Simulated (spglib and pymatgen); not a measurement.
Ba$_{4}$Ta$_{2}$O$_{9}$: a form to analyse

```
CELL_PARAMETERS angstrom
      6.12353     0.00000     0.00000
     -3.06177     5.30313     0.00000
      0.00000     0.00000    16.61738
ATOMIC_POSITIONS crystal
  Ba 0.00000 0.00000 0.25000
  Ba 0.00000 0.00000 0.75000
  Ba 0.33333 0.66667 0.13365
  Ba 0.66667 0.33333 0.86635
  Ba 0.66667 0.33333 0.63365
  Ba 0.33333 0.66667 0.36635
  Ba 0.00000 0.00000 0.00000
  Ba 0.00000 0.00000 0.50000
  Ta 0.33333 0.66667 0.84012
  Ta 0.66667 0.33333 0.15988
  Ta 0.66667 0.33333 0.34012
  Ta 0.33333 0.66667 0.65988
  O  0.95320 0.42847 0.25000
  O  0.04680 0.57153 0.75000
  O  0.52473 0.95320 0.75000
  O  0.47527 0.04680 0.25000
  O  0.57153 0.52473 0.25000
  O  0.42847 0.47527 0.75000
  O  0.35667 0.24608 0.10865
  O  0.64333 0.75392 0.89135
  O  0.11059 0.35667 0.60865
  O  0.88941 0.64333 0.39135
  O  0.75392 0.11059 0.10865
  O  0.24608 0.88941 0.89135
  O  0.64333 0.75392 0.60865
  O  0.35667 0.24608 0.39135
  O  0.88941 0.64333 0.10865
  O  0.11059 0.35667 0.89135
  O  0.24608 0.88941 0.60865
  O  0.75392 0.11059 0.39135
```

### Question
What is the symmetry of this crystal? Give space group, standard cell and sites.

### Answer
Hexagonal, point group 6/m, Pearson symbol hP30; the primitive cell holds 30 atoms. Sites, in one of the equivalent choices of origin:

Space group P6₃/m (No. 176); a = b = 6.124 Å, c = 16.617 Å, α = β = 90.00°, γ = 120.00°

```json
[
 {"atom": "Ba", "site": "2a", "symmetry": "-6..", "x": "0.0000", "y": "0.0000", "z": "0.2500"},
 {"atom": "Ba", "site": "4f", "symmetry": "3..", "x": "0.3333", "y": "0.6667", "z": "0.1336"},
 {"atom": "Ba", "site": "2b", "symmetry": "-3..", "x": "0.0000", "y": "0.0000", "z": "0.0000"},
 {"atom": "Ta", "site": "4f", "symmetry": "3..", "x": "0.6667", "y": "0.3333", "z": "0.1599"},
 {"atom": "O", "site": "6h", "symmetry": "m..", "x": "0.4753", "y": "0.0468", "z": "0.2500"},
 {"atom": "O", "site": "12i", "symmetry": "1", "x": "0.3567", "y": "0.2461", "z": "0.1086"}
]
```

The structure is the DFT-relaxed one (GGA, GGA+U or r2SCAN) of Materials Project entry mp-1192906. (spglib and pymatgen; tolerance 0.01 Å.)
